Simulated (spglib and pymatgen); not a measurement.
## Rb₂PrCl₅: one structure

```cif
data_Cl20Pr4Rb8
_chemical_formula_sum 'Rb8 Pr4 Cl20'
_space_group_name_H-M_alt 'Pnma'
_space_group_IT_number 62
_space_group_name_Hall '-P 2ac 2n'
_cell_length_a 13.18357
_cell_length_b 8.97591
_cell_length_c 8.24292
_cell_angle_alpha 90.000
_cell_angle_beta 90.000
_cell_angle_gamma 90.000
loop_
_atom_site_label
_atom_site_type_symbol
_atom_site_symmetry_multiplicity
_atom_site_Wyckoff_symbol
_atom_site_fract_x
_atom_site_fract_y
_atom_site_fract_z
_atom_site_occupancy
Rb1 Rb 8 d 0.17085 0.00608 0.94224 1
Pr1 Pr 4 c 0.00552 0.25000 0.42703 1
Cl1 Cl 8 d 0.07248 0.54273 0.33587 1
Cl2 Cl 4 c 0.17925 0.25000 0.61940 1
Cl3 Cl 4 c 0.00989 0.25000 0.08712 1
Cl4 Cl 4 c 0.29951 0.25000 0.15561 1
```

Task: List the strongest reflections for neutron radiation (λ = 1.5401 Å).

Result: Simulated powder pattern, neutron, λ = 1.5401 Å (kinematic, ideal powder, no thermal factors, coherent scattering alone; the 30 strongest lines at most, above 1 %, up to 2θ = 90°):

```
2θ (°)  d (Å)  I/Imax (%)             hkl
------  -----  ----------  --------------
24.68   3.603          15           (112)
26.31   3.383          32           (221)
29.15   3.060          67           (401)
29.68   3.006          24           (302)
30.18   2.958         100           (122)
30.43   2.934          86           (321)
31.78   2.812          19           (031)
32.43   2.757          34           (222)
33.27   2.690          24           (103)
33.70   2.656          24           (420)
36.78   2.441          20           (213)
40.14   2.244          46           (040)
41.14   2.192          24           (521)
42.80   2.110          15           (403)
45.93   1.973          15           (620)
46.80   1.939          14           (602)
50.37   1.810          29           (441)
52.16   1.752          14           (523)
57.52   1.600          20           (722)
58.75   1.570          14           (640)
60.12   1.537          17           (443)
61.48   1.507          32           (225)
62.40   1.487          16           (732)
65.40   1.425          19           (624)
66.83   1.398          16           (162)
66.97   1.396          19           (361)
71.42   1.319          15           (922)
73.41   1.288          29  (226)+(10 1 1)
82.76   1.165          14           (606)
87.81   1.110          14     (853)+(572)
```

Coordinates from mp-28275 of the Materials Project (computed, not measured). Worked out with spglib and pymatgen to 0.01 Å.
